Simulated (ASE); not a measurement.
Total g(r) from a molecular-dynamics run. Computed with the machine-learned potential CHGNet 0.3.0 (ASE).

(r (Å), g(r)): (1.02, 0.00); (1.14, 0.00); (1.26, 0.00); (1.38, 0.00); (1.50, 0.00); (1.62, 0.00); (1.74, 0.00); (1.86, 1.11); (1.98, 6.23); (2.10, 0.68); (2.22, 0.01); (2.34, 0.00); (2.46, 0.00); (2.58, 0.00); (2.70, 0.00); (2.82, 0.00); (2.94, 0.02); (3.06, 0.90); (3.18, 5.26); (3.30, 3.40); (3.42, 0.28); (3.54, 0.10); (3.66, 1.15); (3.78, 2.55); (3.90, 1.05); (4.02, 0.08); (4.14, 0.00); (4.26, 0.01); (4.38, 0.35); (4.50, 1.88); (4.62, 1.90); (4.74, 0.42)

Q: Which system gave this curve?
A. GaN (wurtzite), crystal, 305 K
B. Nb3Sn (A15 type), crystal, 295 K
C. NiAl (CsCl type), crystal, 307 K
D. Mo3Si (A15 type), crystal, 305 K

A: A, GaN (wurtzite), crystal, 305 K
